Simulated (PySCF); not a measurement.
ClO₃Re (SMILES [O]=[Re](=[O])(=[O])[Cl]), singlet, geometry from GFN2-xTB (such geometries of metal compounds can be far from the true shape) (core potentials on Re); DF-B3LYP/def2-SVP in PySCF.

The PySCF input:
```python
from pyscf import gto, scf, dft

mol = gto.Mole()
mol.atom = '''
    Re    0.168127   -0.013475   -0.119101
    O     1.159726    1.265713    0.262769
    O     0.904925   -1.467002    0.212262
    O    -0.329928    0.062255   -1.703911
    Cl   -1.558074    0.124877    1.103743
'''
mol.basis = 'def2-svp'
mol.ecp = {'Re': 'def2-svp'}
mol.charge = 0
mol.spin = 0
mol.verbose = 4
mol.build()

mf = dft.RKS(mol)
mf.xc = 'b3lyp'
mf = mf.density_fit(auxbasis='def2-universal-jkfit')
mf.kernel()
```

Write the output that PySCF gives for this input, abridged.


```
PySCF version 2.14.0

[INPUT] verbose = 4
[INPUT] num. atoms = 5
[INPUT] num. electrons = 56
[INPUT] charge = 0
[INPUT] spin (= nelec alpha-beta = 2S) = 0
[INPUT] symmetry False subgroup None
[INPUT] Mole.unit = angstrom
[INPUT] Symbol           X                Y                Z      unit          X                Y                Z       unit  Magmom
[INPUT]  1 Re     0.168127000000  -0.013475000000  -0.119101000000 AA    0.317713984145  -0.025464059529  -0.225068271162 Bohr   0.0
[INPUT]  2 O      1.159726000000   1.265713000000   0.262769000000 AA    2.191564519537   2.391850922302   0.496561444026 Bohr   0.0
[INPUT]  3 O      0.904925000000  -1.467002000000   0.212262000000 AA    1.710060413272  -2.772232004189   0.401117046652 Bohr   0.0
[INPUT]  4 O     -0.329928000000   0.062255000000  -1.703911000000 AA   -0.623473560826   0.117644899885  -3.219925130634 Bohr   0.0
[INPUT]  5 Cl    -1.558074000000   0.124877000000   1.103743000000 AA   -2.944333141806   0.235983329257   2.085771981906 Bohr   0.0

nuclear repulsion = 285.660828253845
number of shells = 38
number of NR pGTOs = 165
number of NR cGTOs = 92
basis = def2-svp
ecp = {'Re': 'def2-svp'}

******** <class 'pyscf.df.df_jk.DFRKS'> ********
method = DFRKS
initial guess = minao
damping factor = 0
level_shift factor = 0
DIIS = <class 'pyscf.scf.diis.CDIIS'>
diis_start_cycle = 1
diis_space = 8
diis_damp = 0
SCF conv_tol = 1e-09
SCF conv_tol_grad = None
SCF max_cycles = 50
direct_scf = False
XC library pyscf.dft.libxc version 7.1.2
    S. Lehtola, C. Steigemann, M. J. T. Oliveira, and M. A. L. Marques,  SoftwareX 7, 1–5 (2018)
XC functionals = b3lyp
    P. J. Stephens, F. J. Devlin, C. F. Chabalowski, and M. J. Frisch,  J. Phys. Chem. 98, 11623 (1994)
radial grids:
    Treutler-Ahlrichs [JCP 102, 346 (1995); DOI:10.1063/1.469408] (M4) radial grids

becke partition: Becke, JCP 88, 2547 (1988); DOI:10.1063/1.454033
pruning grids: <function nwchem_prune>
grids dens level: 3
symmetrized grids: False
atomic radii adjust function: <function treutler_atomic_radii_adjust>
small_rho_cutoff = 0
Set gradient conv threshold to 3.16228e-05
Initial guess from minao.
tot grids = 85440
******** <class 'pyscf.df.df.DF'> ********
auxbasis = def2-universal-jkfit
init E= -751.831491730247
  HOMO = -0.60228767943003  LUMO = -0.371669629719602  gap/eV = 6.27544
cycle= 1 E= -763.376476901519  delta_E= -11.5  |g|=  1.8  |ddm|= 7.91
  HOMO = -0.151277380369391  LUMO = -0.120918994400795  gap/eV = 0.82609
cycle= 2 E= -758.69216044665  delta_E= 4.68  |g|= 4.89  |ddm|=  5.2
  HOMO = -0.321496525298151  LUMO = -0.060113520782236  gap/eV = 7.11259
cycle= 3 E= -763.956975365343  delta_E= -5.26  |g|= 0.415  |ddm|= 4.38
  HOMO = -0.381949028585483  LUMO = -0.143866596074694  gap/eV = 6.47855
cycle= 4 E= -763.988691697605  delta_E= -0.0317  |g|= 0.17  |ddm|= 0.571
  HOMO = -0.356196399981755  LUMO = -0.11264837946701  gap/eV = 6.62728
cycle= 5 E= -763.994055599147  delta_E= -0.00536  |g|= 0.0833  |ddm|= 0.26
  HOMO = -0.360415714394739  LUMO = -0.115067836853748  gap/eV = 6.67626
cycle= 6 E= -763.996063858811  delta_E= -0.00201  |g|= 0.0047  |ddm|= 0.0988
  HOMO = -0.360652936247991  LUMO = -0.114980844629335  gap/eV = 6.68508
cycle= 7 E= -763.99606942138  delta_E= -5.56e-06  |g|= 0.00165  |ddm|= 0.0068
  HOMO = -0.360755474149172  LUMO = -0.115077661143099  gap/eV = 6.68523
cycle= 8 E= -763.996069679509  delta_E= -2.58e-07  |g|= 0.00122  |ddm|= 0.0018
  HOMO = -0.360759903727445  LUMO = -0.115074909889329  gap/eV = 6.68543
cycle= 9 E= -763.996069917502  delta_E= -2.38e-07  |g|= 0.000559  |ddm|= 0.00115
  HOMO = -0.360755233229819  LUMO = -0.115064385583419  gap/eV = 6.68559
cycle= 10 E= -763.996069980551  delta_E= -6.3e-08  |g|= 5.39e-05  |ddm|= 0.000402
  HOMO = -0.360756590867104  LUMO = -0.115063801991489  gap/eV = 6.68564
cycle= 11 E= -763.996069981404  delta_E= -8.53e-10  |g|= 8.39e-06  |ddm|= 7.6e-05
  HOMO = -0.360757099819383  LUMO = -0.115063971256276  gap/eV = 6.68565
Extra cycle  E= -763.996069981407  delta_E= -2.73e-12  |g|= 8.5e-06  |ddm|= 1.81e-05
converged SCF energy = -763.996069981407
```
